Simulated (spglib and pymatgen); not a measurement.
Space group P2₁/c (No. 14); a = 4.2959 Å, b = 15.1551 Å, c = 9.5324 Å, α = γ = 90.00°, β = 96.14°

```
atom  site  symmetry       x       y       z
----  ----  --------  ------  ------  ------
Cr      4e         1  0.2313  0.5485  0.1598
In      4e         1  0.2429  0.3350  0.4650
Br      4e         1  0.7478  0.1982  0.2260
Br      4e         1  0.1999  0.4007  0.0293
Br      4e         1  0.3075  0.9925  0.1741
```

Task: Expand the sites to the full conventional cell.

Result: 20 atoms, in fractional coordinates:

```csv
atom,x,y,z
Cr,0.2313,0.5485,0.1598
Cr,0.2313,0.9515,0.6598
Cr,0.7687,0.0485,0.3402
Cr,0.7687,0.4515,0.8402
In,0.2429,0.1650,0.9650
In,0.2429,0.3350,0.4650
In,0.7571,0.6650,0.5350
In,0.7571,0.8350,0.0350
Br,0.2522,0.6982,0.2740
Br,0.2522,0.8018,0.7740
Br,0.7478,0.1982,0.2260
Br,0.7478,0.3018,0.7260
Br,0.1999,0.0993,0.5293
Br,0.1999,0.4007,0.0293
Br,0.8001,0.5993,0.9707
Br,0.8001,0.9007,0.4707
Br,0.3075,0.5075,0.6741
Br,0.3075,0.9925,0.1741
Br,0.6925,0.0075,0.8259
Br,0.6925,0.4925,0.3259
```

The structure is the DFT-relaxed one (GGA, GGA+U or r2SCAN) of Materials Project entry mp-28532. Worked out with spglib and pymatgen to 0.01 Å.
